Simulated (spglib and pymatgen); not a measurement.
Ba2PrNbO6 in P2₁/c

```cif
data_Ba4Nb2O12Pr2
_chemical_formula_sum 'Ba4 Pr2 Nb2 O12'
_space_group_name_H-M_alt 'P21/c'
_space_group_IT_number 14
_space_group_name_Hall '-P 2ybc'
_cell_length_a 6.18162
_cell_length_b 6.15465
_cell_length_c 10.63138
_cell_angle_alpha 90.000
_cell_angle_beta 125.156
_cell_angle_gamma 90.000
loop_
_atom_site_label
_atom_site_type_symbol
_atom_site_symmetry_multiplicity
_atom_site_Wyckoff_symbol
_atom_site_fract_x
_atom_site_fract_y
_atom_site_fract_z
_atom_site_occupancy
Ba1 Ba 4 e 0.24333 0.98487 0.24887 1
Pr1 Pr 2 b 0.50000 0.50000 0.50000 1
Nb1 Nb 2 c 0.00000 0.00000 0.50000 1
O1 O 4 e 0.70560 0.00956 0.27067 1
O2 O 4 e 0.21318 0.21272 0.46558 1
O3 O 4 e 0.82629 0.24858 0.03562 1
```

Problem. What layers does a cut along (010) meet, and what is the surface unit cell?

Solution. Surface mesh 6.182 Å × 8.692 Å, angle 90.4°, area 53.73 Å². The stacking repeats (up to a lateral shift) every 6.155 Å. Layers (atoms within 0.1 Å grouped), per mesh:

```csv
layer,height (Å),atoms,formal charge,gap to next (Å)
1,0.09,Ba2 O2 Nb Pr,+8,1.31
2,1.40,O,-2,0.23
3,1.63,O2,-4,0.23
4,1.86,O,-2,1.31
5,3.17,Ba2 O2 Nb Pr,+8,1.31
6,4.48,O,-2,0.23
7,4.71,O2,-4,0.23
8,4.94,O,-2,1.31
```

With formal charges Ba +2, Pr +3, Nb +5, O -2: every repeat unit of whole layers carries a dipole, Tasker type III (polar); the ideal cut needs charge compensation.

Structure: Materials Project mp-10344, relaxed with DFT. Worked out with spglib and pymatgen to 0.01 Å.
